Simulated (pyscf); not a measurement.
7 gas-phase steps of one pattern: four-centre exchange on the singlet surface, Br–H + Ge–S or Cl–H + Ge–S or Cl–H + Ge–Se or Cl–H + S–Si or F–H + S–Si or H–I + S–Si broken and Br–Ge + H–S or Cl–Ge + H–S or Cl–Ge + H–Se or Cl–Si + H–S or F–Si + H–S or H–S + I–Si formed. PySCF, gas phase, ωB97X-D3(BJ)/def2-SVP geometries. Electronic energies in kJ/mol, from the separated reactants; ΔE‡ and ΔE at ωB97M-D3(BJ)/def2-TZVP. Rows were drawn at random from the steps of this pattern with a verified saddle, stable references and no exit in the data more than 5 kcal/mol lower.

```csv
row,step,ΔE,ΔE‡
1,H₃Si–S–SiH₃ (SMILES [SiH3]S[SiH3]) + HF (SMILES F) → F–SiH₃ (SMILES F[SiH3]) + H₃Si–SH (SMILES [SiH3]S),-70.6,97.5
2,HS–Si(Cl)(Cl)–Cl (SMILES S[Si](Cl)(Cl)Cl) + HCl (SMILES Cl) -> H₂S (SMILES S) + Cl–Si(Cl)(Cl)–Cl (SMILES Cl[Si](Cl)(Cl)Cl),-34.9,135.6
3,H₃Si–S–SiH₃ (SMILES [SiH3]S[SiH3]) + HCl (SMILES Cl) -> H₃Si–Cl (SMILES [SiH3]Cl) + H₃Si–SH (SMILES [SiH3]S),-33.4,106.6
4,H₃Ge–S–GeH₃ (SMILES [GeH3][S][GeH3]) + HBr (SMILES Br) → H₃Ge–Br (SMILES [GeH3][Br]) + HS–GeH₃ (SMILES [SH][GeH3]),-32.1,86.3
5,H₂N–SiH(NH₂)–SH (SMILES N[SiH](N)S) + HI (SMILES I) → H₂N–SiH(NH₂)–I (SMILES N[SiH](N)I) + H₂S (SMILES S),-25.8,55.1
6,H₃Ge–SeH (SMILES [GeH3][SeH]) + HCl (SMILES Cl) → H₂Se (SMILES [SeH2]) + Cl–GeH₃ (SMILES [Cl][GeH3]),-19.0,129.6
7,HS–Ge(Cl)(Cl)–Cl (SMILES [SH][Ge]([Cl])([Cl])[Cl]) + HCl (SMILES Cl) → H₂S (SMILES S) + Cl–Ge(Cl)(Cl)–Cl (SMILES [Cl][Ge]([Cl])([Cl])[Cl]),-18.4,?
```

Q: From a straight line through the complete rows, estimate the missing barrier and say how far the line can be trusted.

A: Over the 6 complete rows the means are -36.0 (ΔE) and 101.8 (ΔE‡); least squares gives b = 0.08 and a = 104.7 kJ/mol, with residuals of 27.0 kJ/mol (root mean square; largest 47.5, row 5). For row 7: 104.7 + 0.08 × (-18.4) = 103.2 kJ/mol, an extrapolation. The computed barrier is 121.6 kJ/mol, 18.4 over the line. The scatter is large against the spread of the barriers, so the line says little here. Each barrier is that of the saddle found. Elements up to Kr have no core potential and no relativistic terms here. Elements past Kr carry the def2 core potentials, without spin-orbit coupling.
